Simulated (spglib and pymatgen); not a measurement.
**Yb5Sn3 structure problem**

```cif
data_Sn6Yb10
_chemical_formula_sum 'Yb10 Sn6'
_space_group_name_H-M_alt 'P63/mcm'
_space_group_IT_number 193
_space_group_name_Hall '-P 6c 2'
_cell_length_a 9.34296
_cell_length_b 9.34296
_cell_length_c 6.68429
_cell_angle_alpha 90.000
_cell_angle_beta 90.000
_cell_angle_gamma 120.000
loop_
_atom_site_label
_atom_site_type_symbol
_atom_site_symmetry_multiplicity
_atom_site_Wyckoff_symbol
_atom_site_fract_x
_atom_site_fract_y
_atom_site_fract_z
_atom_site_occupancy
Yb1 Yb 4 d 0.33333 0.66667 0.00000 1
Yb2 Yb 6 g 0.26897 0.26897 0.75000 1
Sn1 Sn 6 g 0.38749 0.38749 0.25000 1
```

Problem. Compute the powder pattern for Cu Kα radiation (λ = 1.54184 Å).

Solution. Simulated powder pattern, Cu Kα, λ = 1.54184 Å (kinematic, ideal powder, no thermal factors, no anomalous dispersion; the 30 strongest lines at most, above 1 %, up to 2θ = 90°):

| 2θ (°) | d (Å) | I/Imax (%) | hkl |
|---|---|---|---|
| 10.93 | 8.091 | 13 | (1 0 -1 0) |
| 21.97 | 4.046 | 8.3 | (2 0 -2 0) |
| 26.67 | 3.342 | 16 | (0002) |
| 28.90 | 3.089 | 16 | (1 0 -1 2) |
| 29.20 | 3.058 | 26 | (2 1 -3 0) |
| 32.19 | 2.781 | 78 | (2 1 -3 1) |
| 32.95 | 2.718 | 100 | (1 1 -2 2) |
| 33.22 | 2.697 | 74 | (3 0 -3 0) |
| 42.49 | 2.127 | 16 | (3 1 -4 1) |
| 47.49 | 1.915 | 26 | (2 2 -4 2) |
| 48.89 | 1.863 | 7.0 | (3 1 -4 2) |
| 50.69 | 1.801 | 22 | (2 1 -3 3) |
| 51.07 | 1.789 | 16 | (3 2 -5 1) |
| 52.91 | 1.731 | 16 | (4 0 -4 2) |
| 54.95 | 1.671 | 11 | (0004) |
| 58.36 | 1.581 | 6.0 | (3 1 -4 3) |
| 59.18 | 1.561 | 12 | (4 1 -5 2) |
| 60.55 | 1.529 | 7.4 | (4 2 -6 0) |
| 62.29 | 1.491 | 10 | (4 2 -6 1) |
| 63.43 | 1.466 | 5.9 | (2 1 -3 4) |
| 63.92 | 1.456 | 6.7 | (5 0 -5 2) |
| 64.08 | 1.453 | 6.1 | (5 1 -6 0) |
| 65.44 | 1.426 | 7.8 | (3 2 -5 3) |
| 65.74 | 1.421 | 21 | (3 0 -3 4) |
| 65.76 | 1.420 | 14 | (5 1 -6 1) |
| 75.39 | 1.261 | 5.9 | (4 2 -6 3) |
| 77.18 | 1.236 | 6.8 | (4 3 -7 2) |
| 78.01 | 1.225 | 6.2 | (2 1 -3 5) |
| 78.60 | 1.217 | 8.3 | (5 1 -6 3) |
| 89.77 | 1.092 | 11 | (5 3 -8 2)+(7 0 -7 2) |

The structure is the DFT-relaxed one (GGA, GGA+U or r2SCAN) of Materials Project entry mp-979912. Analysis: spglib and pymatgen, 0.01 Å.
